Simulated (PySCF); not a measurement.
Gas-phase reaction: HNC + H2 ⇌ CH2NH

Method: PySCF energies plus ideal-gas RRHO corrections (1 bar). † marks an energy on the PBE0/def2-TZVP geometry and frequencies; other levels use their own. MP2 and CCSD(T) freeze the core. 6-31G* has spherical d functions here. All species are closed-shell singlets. CH2NH: computed as isolated molecules; such fragments, hydroxides, amides, oligomers or adducts are transient or little studied in the gas. MP2 isn't extrapolated to the basis-set limit; its ΔH°(298 K) is -98.9 kJ in def2-SVP and -101.4 kJ in def2-TZVPP. CCSD(T) isn't extrapolated to the basis-set limit; its ΔH°(298 K) is -99.7 kJ in def2-SVP and -100.2 kJ in def2-TZVPP. The harmonic model lacks anharmonicity and excited electronic states, which grow with temperature; levels with a mode under 35 cm⁻¹ are left out.

```json
[
 {"level": "CCSD(T)/def2-TZVPP†", "ΔE electronic, kJ": "-129", "ΔH°(298 K), kJ": "-100", "ΔS°(298 K), J/K": "-108", "ΔG°(600 K), kJ": "-32"},
 {"level": "HF/6-31G*", "ΔE electronic, kJ": "-123", "ΔH°(298 K), kJ": "-90", "ΔS°(298 K), J/K": "-108", "ΔG°(600 K), kJ": "-22"},
 {"level": "MP2/def2-TZVPP†", "ΔE electronic, kJ": "-130", "ΔH°(298 K), kJ": "-101", "ΔS°(298 K), J/K": "-108", "ΔG°(600 K), kJ": "-33"},
 {"level": "PBE/def2-SVP", "ΔE electronic, kJ": "-157", "ΔH°(298 K), kJ": "-130", "ΔS°(298 K), J/K": "-108", "ΔG°(600 K), kJ": "-62"},
 {"level": "PBE/def2-TZVP†", "ΔE electronic, kJ": "-149", "ΔH°(298 K), kJ": "-120", "ΔS°(298 K), J/K": "-108", "ΔG°(600 K), kJ": "-52"},
 {"level": "PBE0/def2-SVP†", "ΔE electronic, kJ": "-162", "ΔH°(298 K), kJ": "-133", "ΔS°(298 K), J/K": "-108", "ΔG°(600 K), kJ": "-65"},
 {"level": "PBE0/def2-TZVP", "ΔE electronic, kJ": "-154", "ΔH°(298 K), kJ": "-125", "ΔS°(298 K), J/K": "-108", "ΔG°(600 K), kJ": "-57"},
 {"level": "r2SCAN/def2-TZVP†", "ΔE electronic, kJ": "-144", "ΔH°(298 K), kJ": "-115", "ΔS°(298 K), J/K": "-108", "ΔG°(600 K), kJ": "-47"},
 {"level": "LDA/def2-TZVP†", "ΔE electronic, kJ": "-183", "ΔH°(298 K), kJ": "-154", "ΔS°(298 K), J/K": "-108", "ΔG°(600 K), kJ": "-86"},
 {"level": "ωB97X-V/def2-TZVP†", "ΔE electronic, kJ": "-139", "ΔH°(298 K), kJ": "-110", "ΔS°(298 K), J/K": "-108", "ΔG°(600 K), kJ": "-42"}
]
```
ΔH° is lowest at LDA/def2-TZVP† and highest at HF/6-31G*. No reference value is set beside these.
